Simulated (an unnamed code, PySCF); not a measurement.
Isomers of C2H3NO2. Isolated molecules, 0 K electronic values unless said otherwise. One relaxed conformer stands for each flexible species; it need not be the lowest. Strings in code marks are SMILES. Quantity: electronic energy of isomers of C2H3NO2 relative to `O=CNC=O` (O–C–N–C torsion 0°, C–N–C–O torsion 0°). Level 1: PBE-D3(BJ)/def2-TZVP // PBE0-D4/def2-TZVP (PySCF). Level 2: frozen-core CCSD(T)/cc-pVTZ // PBE0-D4/def2-TZVP (unnamed code).

```tsv
case	level 1 (kcal/mol)	level 2 (kcal/mol)
`C=NC(=O)O` (C–N–C–O torsion 65°, O–C–O–H torsion 0°)	8.0	4.7
`O=C/N=C/O` (O–C–N–C torsion 34°, N–C–O–H torsion 2°)	9.3	withheld
`[H]/N=C/OC=O` (N–C–O–C torsion 180°, C–O–C–O torsion 0°)	12.6	9.6
`N#COCO` (C–O–C–O torsion 63°, O–C–O–H torsion -79°)	33.4	26.4
`NC(O)=C=O` (H–N–C–O torsion -97°, N–C–O–H torsion -65°)	36.8	39.4
```

Task: Fit level 2 = a + b·x to the 4 complete rows by least squares, with x = level 1 in kcal/mol. Give a, b and the rms residual, and predict the withheld value.

Result: Means of the 4 rows: x̄ = 22.7, ȳ = 20.025 kcal/mol. Σ(x − x̄)² = 631.4 and Σ(x − x̄)(y − ȳ) = 671.97, so b = 1.064 and a = ȳ − b·x̄ = -4.13 kcal/mol. The rms residual is 3.33 kcal/mol. At x = 9.3 the line gives 5.8 kcal/mol. The run for `O=C/N=C/O` (O–C–N–C torsion 34°, N–C–O–H torsion 2°) gave 7.9 kcal/mol, so the line is off by 2.1 kcal/mol, within twice the rms residual.

Codes: unnamed code, PySCF.
